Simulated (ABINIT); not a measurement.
Worked example: self-consistent single point of Na₂S (Fm-3m, 3 atoms in the cell) in ABINIT.

Method: PBE, PAW (JTH v2.0 PBE PAW) (plane waves; ABINIT).

```xyz
3
Lattice="0.0000 3.2498 3.2498 3.2498 0.0000 3.2498 3.2498 3.2498 0.0000" Properties=species:S:1:pos:R:3 pbc="T T T"
Na     1.6249     1.6249     1.6249
Na     4.8747     4.8747     4.8747
S      0.0000     0.0000     0.0000
```

Reference input (self-consistent single point, DFT, PBE, plane waves, PAW (JTH v2.0 PBE PAW)): pseudos = [Na.GGA_PBE-JTH.xml, S.GGA_PBE-JTH.xml]; ecut = 816 eV; pawecutdg = 1633 eV; pawxcdev = 0; occopt = 3; tsmear = 0.05 eV; ngkpt = 8 8 8; nshiftk = 1; shiftk = 0 0 0; potentials = JTH v2.0 PBE PAW; nband = 17; kptopt = 1. This run's input differs from it in these lines:

```diff
@@ -16,4 +16,4 @@
          0.0000000000    0.0000000000    0.0000000000
-ecut 816 eV
-pawecutdg 1633 eV
+ecut 653 eV
+pawecutdg 1306 eV
 pawxcdev 0
```

The program printed (abridged):

```
--- !BeginCycle
solver: {iscf: 17, nstep: 60, nline: 4, wfoptalg: 10, }
tolerances: {toldfe: 1.00E-09, }
...

     iter   Etot(hartree)      deltaE(h)  residm     nres2
 ETOT  1  -106.56016261620    -1.066E+02 3.521E-01 8.103E+00
 ETOT  2  -106.66157929651    -1.014E-01 1.498E-02 2.388E+00
 ETOT  3  -106.65965782097     1.921E-03 1.959E-03 6.561E-01
 ETOT  4  -106.65956350168     9.432E-05 9.551E-04 8.199E-02
 ETOT  5  -106.65985727029    -2.938E-04 1.103E-04 4.267E-03
 ETOT  6  -106.65993184208    -7.457E-05 1.261E-04 5.144E-04
 ETOT  7  -106.65994680860    -1.497E-05 8.883E-05 3.600E-05
 ETOT  8  -106.65994767612    -8.675E-07 6.767E-05 3.816E-06
 ETOT  9  -106.65994767690    -7.792E-10 9.357E-05 7.632E-09
 ETOT 10  -106.65994767706    -1.554E-10 4.155E-05 3.050E-09
 At SCF step   10, etot is converged :
  for the second time, diff in etot=  1.554E-10 < toldfe=  1.000E-09

 Cartesian components of stress tensor (hartree/bohr^3)
  sigma(1 1)= -7.50891657E-06  sigma(3 2)=  0.00000000E+00
  sigma(2 2)= -7.50891657E-06  sigma(3 1)=  0.00000000E+00
  sigma(3 3)= -7.50891657E-06  sigma(2 1)=  0.00000000E+00

 ----iterations are completed or convergence reached----

 reduced coordinates (array xred) for    3 atoms
       0.250000000000      0.250000000000      0.250000000000
       0.750000000000      0.750000000000      0.750000000000
       0.000000000000      0.000000000000      0.000000000000
 cartesian forces (eV/Angstrom) at end:
    1     -0.00000000000000    -0.00000000000000     0.00000000000000
    2      0.00000000000000     0.00000000000000    -0.00000000000000
   [... lines left out ...]
 Fermi (or HOMO) energy (eV) =   1.28038   Average Vxc (eV)=  -7.78745
   [... lines left out ...]
'-kT*entropy'       : -2.00836423193928E-14
total_energy        : -1.06659934522117E+02
total_energy_eV     : -2.90236442076378E+03
...

-Cartesian components of stress tensor (GPa)         [Pressure=  2.2092E-01 GPa]
- sigma(1 1)= -2.20919915E-01  sigma(3 2)=  0.00000000E+00
- sigma(2 2)= -2.20919915E-01  sigma(3 1)=  0.00000000E+00
- sigma(3 3)= -2.20919915E-01  sigma(2 1)=  0.00000000E+00

 Calculation completed.
```

The run converged in 10 iterations. Against the reference run the free energy goes up by 37.0 meV/atom, the pressure goes from 0.74 to 0.22 GPa and the gap on the mesh moves little (2.529 to 2.530 eV).

The starting cell comes from a database of computed structures (which also holds hypothetical and non-ambient phases and stackings), without a prior relaxation at this level. Its lattice was rescaled by a random factor within 2.5 % of one.

Cost on one core of a shared machine: roughly 60 s.
